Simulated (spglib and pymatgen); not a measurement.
```cif
data_Br16Fe4K4
_chemical_formula_sum 'K4 Fe4 Br16'
_space_group_name_H-M_alt 'Pnna'
_space_group_IT_number 52
_space_group_name_Hall '-P 2a 2bc'
_cell_length_a 7.71859
_cell_length_b 10.36186
_cell_length_c 10.30902
_cell_angle_alpha 90.000
_cell_angle_beta 90.000
_cell_angle_gamma 90.000
loop_
_atom_site_label
_atom_site_type_symbol
_atom_site_symmetry_multiplicity
_atom_site_Wyckoff_symbol
_atom_site_fract_x
_atom_site_fract_y
_atom_site_fract_z
_atom_site_occupancy
K1 K 4 d 0.32487 0.25000 0.25000 1
Fe1 Fe 4 c 0.75000 0.00000 0.18084 1
Br1 Br 8 e 0.66723 0.17667 0.05295 1
Br2 Br 8 e 0.49024 0.04577 0.68643 1
```

How many optical modes are there at Γ, of which symmetry, and which show in IR and Raman spectra?

Point group mmm, 24 atoms in the primitive cell, 72 modes. Γ = 8Ag + 9B1g + 10B2g + 9B3g + 8Au + 9B1u + 10B2u + 9B3u. Acoustic: B1u + B2u + B3u. IR active: 8B1u + 9B2u + 8B3u. Raman active: 8Ag + 9B1g + 10B2g + 9B3g. Silent: 8Au. (Labels as in phonopy's character tables, standard setting.)

Which tensor components does the point group allow?


```
Item                                                                                    Value
------------------------  -------------------------------------------------------------------
Point group                                                                               mmm
Centre of inversion                                                                       yes
Chiral (Sohncke) group                                                                     no
Spontaneous polarisation                                                            forbidden
Dielectric tensor                                       3 independent; non-zero ε11, ε22, ε33
Piezoelectric tensor                                                                 all zero
Elastic tensor            9 independent; non-zero C11, C12, C13, C22, C23, C33, C44, C55, C66
```

(Cartesian frame: a along x, b in the xy plane; Voigt indices.)

The structure is the DFT-relaxed one (GGA, GGA+U or r2SCAN) of Materials Project entry mp-1211520. Analysis: spglib and pymatgen, 0.01 Å.
